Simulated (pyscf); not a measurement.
Single points on ωB97X-D3(BJ)/def2-SVP structures (PySCF, gas phase). MP2 and CC: frozen core, UHF for open shells. ΔMP2 is the change of the MP2 total energy from the triple- to the quadruple-zeta basis.

### Question
For the elementary gas-phase step HO–SiH₂–F + HCl → HO–SiH₂–Cl + HF (singlet surface; F–Si, Cl–H broken, Cl–Si, F–H formed), what barrier and reaction energy does CCSD(T)/def2-TZVPP + ΔMP2(QZVPP) give, measured from the separated reactants?

### Answer
ΔE‡ = 151.1 kJ/mol, ΔE = +44.8 kJ/mol. Zero-point energy shifts the barrier by +4.5 kJ/mol. It is a four-centre exchange, with an imaginary mode of 446i cm⁻¹. On the product side the descent ends in a complex, 29.0 kJ/mol under the separated species and 124.6 kJ/mol under the saddle at ωB97X-D3(BJ)/def2-TZVP. At ωB97X-D3(BJ) the barrier from the zero used here is 134.4 kJ/mol. This is the saddle that the search found; another between the same sides may lie lower. The CCSD(T) − MP2 part came from the unnamed code, without density fitting, on the same reference.
